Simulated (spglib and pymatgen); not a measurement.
Space group P6₃/mmc (No. 194); a = 4.362 Å, b = 4.362 Å, c = 7.123 Å, α = 90.00°, β = 90.00°, γ = 120.00°

```json
[
 {"atom": "Be", "site": "2a", "symmetry": "-3m.", "x": "0.0000", "y": "0.0000", "z": "0.0000"},
 {"atom": "Be", "site": "6h", "symmetry": "mm2", "x": "0.3379", "y": "0.1690", "z": "0.2500"},
 {"atom": "Re", "site": "4f", "symmetry": "3m.", "x": "0.3333", "y": "0.6667", "z": "0.0612"}
]
```

Problem. List the spots of the zero-order Laue zone for the beam along [100].

Solution. one of each Friedel pair, out to 0.68 1/Å (kinematic intensities, thin crystal, no double diffraction; above 0.5 % of the strongest):

```
hkl     g (1/Å)  d (Å)  I (%)
------  -------  -----  -----
010       0.265  3.777     39
002       0.281  3.561     80
011       0.300  3.337     16
0 1 -1    0.300  3.337     16
012       0.386  2.591     20
0 1 -2    0.386  2.591     20
013       0.497  2.010    100
0 1 -3    0.497  2.010    100
020       0.529  1.889     35
021       0.548  1.826     29
0 2 -1    0.548  1.826     29
004       0.562  1.781    9.5
022       0.599  1.669    4.1
0 2 -2    0.599  1.669    4.1
023       0.677  1.478     33
0 2 -3    0.677  1.478     33
```

The structure is the DFT-relaxed one (GGA, GGA+U or r2SCAN) of Materials Project entry mp-11275. Worked out with spglib and pymatgen to 0.01 Å.
